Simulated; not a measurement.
Job for the program: R-PBE/def2-TZVPP on C3H7F (SMILES CCCF), a point of a torsion scan.

Input for the program:
```yaml
crystal:
  periodic: [false, false, false]
  atoms:
    - {symbol: C, position_ang: [-1.26898192, -0.23182018, -0.05255649]}
    - {symbol: C, position_ang: [-0.01643385, 0.63588221, -0.01590511]}
    - {symbol: C, position_ang: [1.25038261, -0.19556062, 0.13949581]}
    - {symbol: F, position_ang: [1.62238756, -0.73632353, -1.06982563]}
    - {symbol: H, position_ang: [-1.38386198, -0.77559703, 0.88261620]}
    - {symbol: H, position_ang: [-2.15258674, 0.38266414, -0.20527245]}
    - {symbol: H, position_ang: [-1.20432385, -0.95075060, -0.86598523]}
    - {symbol: H, position_ang: [0.06502699, 1.21616478, -0.93636587]}
    - {symbol: H, position_ang: [-0.07414632, 1.33257620, 0.82235239]}
    - {symbol: H, position_ang: [1.10730894, -1.03337600, 0.82894406]}
    - {symbol: H, position_ang: [2.09594829, 0.41844120, 0.46786101]}
basis:
  gaussian:
    orbitals: def2-TZVPP
hamiltonian:
  xc: {name: PBE}
scf: {lower_state_search: off}
```

Output:

```
WARN dft: RAYON_NUM_THREADS=2 ignored (pool sized by the plan → 2); use --threads N
Functional definition: PBE
these checks for a lower state are left out or cut short: stability, starts, cluster_reference, orbital_swaps, neighbouring_geometries, increment
integrals: 0.11 GiB planned
1109 factors; their error is unknown
mean field: 0.97 GiB planned
mean field evaluation 1: about -5925.3974 eV, gradient 7.2e1 eV
mean field evaluation 2: about -5907.1458 eV, gradient 1.1e2 eV
mean field evaluation 4: about -5937.3443 eV, gradient 6.1e0 eV
mean field evaluation 8: about -5937.4059 eV, gradient 2.2e-1 eV
mean field evaluation 16: about -5937.3720 eV, gradient 4.0e-4 eV
mean field -5937.37201228 eV, -218.1943969560 hartree, gradient 5.3e-6 eV, S^2 0.000000; 0 other end points of the search recorded, 0 dependent functions left out
reference -5937.37205175 eV, -218.1943984064 hartree; 17, 17 occupied and 205, 205 virtual orbitals, 1109 factors
Total energy: -5937.37205175 eV, -218.1943984064 hartree
Checks for a lower state left out: stability, starts, cluster_reference, orbital_swaps, neighbouring_geometries, increment
```

Self-consistency was reached.

Cost: roughly 2.9 core-seconds.
